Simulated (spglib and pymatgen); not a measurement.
An unreduced description of a crystal follows.

```
Cd4Te3Se
1.0
    4.57194     0.00000     0.00000
    4.57194     0.00000     6.43104
    4.57194    -9.15408     6.43104
Cd Se Te
4 1 3
Direct
  0.12952   0.65799   0.74931
  0.09820   0.42681   0.51181
  0.10123   0.18628   0.24931
  0.09820   0.95181   0.98681
  0.85556   0.43195   0.74931
  0.85743   0.17340   0.50599
  0.85743   0.68676   0.99263
  0.86009   0.92742   0.24931
```

Q: Find the space group, the conventional cell and the occupied Wyckoff positions.

A: Orthorhombic, point group mm2, Pearson symbol oP8; the primitive cell holds 8 atoms. Sites, in one of the equivalent choices of origin:

Space group Pmm2 (No. 25); a = 4.572 Å, b = 9.154 Å, c = 6.431 Å, α = β = γ = 90.00°

```csv
atom,site,symmetry,x,y,z
Cd,1a,mm2,0.0000,0.0000,0.9777
Cd,2h,m..,0.5000,0.2375,0.5090
Cd,1b,mm2,0.0000,0.5000,0.0060
Te,2g,m..,0.0000,0.2433,0.2498
Te,1d,mm2,0.5000,0.5000,0.7471
Se,1c,mm2,0.5000,0.0000,0.7517
```

Coordinates from mp-1226783 of the Materials Project (computed, not measured). By spglib and pymatgen, symprec 0.01 Å.
